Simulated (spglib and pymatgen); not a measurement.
RbFeSe2O7: a form to analyse

An unreduced description of a crystal follows.

```
RbFeSe2O7
1.0
  -13.89587     0.12171     3.57282
  -12.55712    -5.11517     4.69350
   27.76586     3.52305    -3.11002
Fe O Rb Se
2 14 2 4
Direct
  0.18401   0.26247   0.97953
  0.18401   0.46007   0.78193
  0.18401   0.70844   0.53356
  0.70446   0.31252   0.92948
  0.18401   0.88957   0.83198
  0.18401   0.09257   0.64693
  0.18401   0.83297   0.92948
  0.68651   0.59507   0.14943
  0.68651   0.12747   0.11453
  0.66356   0.41002   0.83198
  0.70446   0.41002   0.35243
  0.18401   0.62997   0.11453
  0.66356   0.31252   0.40903
  0.68151   0.12747   0.61203
  0.68151   0.59507   0.64693
  0.18401   0.01410   0.22790
  0.18401   0.36127   0.88073
  0.18401   0.86127   0.38073
  0.18401   0.97504   0.26696
  0.18401   0.13297   0.10903
  0.18401   0.58957   0.65243
  0.18401   0.74750   0.49450
```

### Question
Find the space group, the conventional cell and the occupied Wyckoff positions.

### Answer
Trigonal, point group -3m, Pearson symbol hR22; the primitive cell holds 22 atoms. Sites, in one of the equivalent choices of origin:

Space group R-3m, hexagonal axes (No. 166); a = b = 5.5203 Å, c = 41.9697 Å, α = β = 90.00°, γ = 120.00°

| atom | site | symmetry | x | y | z |
|---|---|---|---|---|---|
| Rb | 3a | -3m | 0.0000 | 0.0000 | 0.0000 |
| Rb | 3b | -3m | 0.0000 | 0.0000 | 0.5000 |
| Fe | 6c | 3m | 0.0000 | 0.0000 | 0.0988 |
| Se | 6c | 3m | 0.0000 | 0.0000 | 0.3862 |
| Se | 6c | 3m | 0.0000 | 0.0000 | 0.2283 |
| O | 18h | .m | 0.1675 | 0.3350 | 0.0663 |
| O | 18h | .m | 0.3470 | 0.1735 | 0.1247 |
| O | 6c | 3m | 0.0000 | 0.0000 | 0.3472 |

Structure: Materials Project mp-703253, relaxed with DFT. Analysis: spglib and pymatgen, 0.01 Å.
